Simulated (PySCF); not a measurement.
C2H4O2S, SMILES `C(=O)(S)OC` (C–O–C–S torsion -180°, O–C–S–H torsion 0°), neutral singlet in the gas phase. 

Cartesian coordinates (Å):
```xyz
9

C     -1.4639    -0.2065     0.0295
O     -0.0987    -0.6152    -0.1801
C      0.8273     0.1528     0.4091
O      0.6100     1.1238     1.0770
S      2.4350    -0.5230     0.0250
H     -1.6217     0.7967    -0.3632
H     -2.0657    -0.9307    -0.5110
H     -1.7031    -0.2214     1.0916
H      3.0809     0.4236     0.7233
```
Charge 0, multiplicity 1.

All levels are single points at this geometry (B3LYP-D3(BJ)/def2-TZVP); Pople sets use spherical d functions. Orbital energies aren't observables, and empty levels follow the basis.

```
level                            HOMO (eV)  LUMO (eV)  gap (eV)  dipole (D)  vertical IE, Delta-SCF (eV)
-------------------------------  ---------  ---------  --------  ----------  ---------------------------
B3LYP-D3(BJ)/def2-TZVP in PySCF      -7.62      -0.17      7.46        1.23                            –
PBE-D3(BJ)/def2-TZVP in PySCF        -6.58      -0.99      5.59        1.23                            –
B3LYP/6-311+G** in PySCF             -7.67      -0.28      7.39        1.19                            –
BP86/6-31G* in PySCF                 -6.48      -0.70      5.79        1.23                            –
PBE/6-31G* in PySCF                  -6.38      -0.59      5.78        1.22                            –
HF/6-31G* in PySCF                  -10.80       4.28     15.08        1.20                         9.38
```
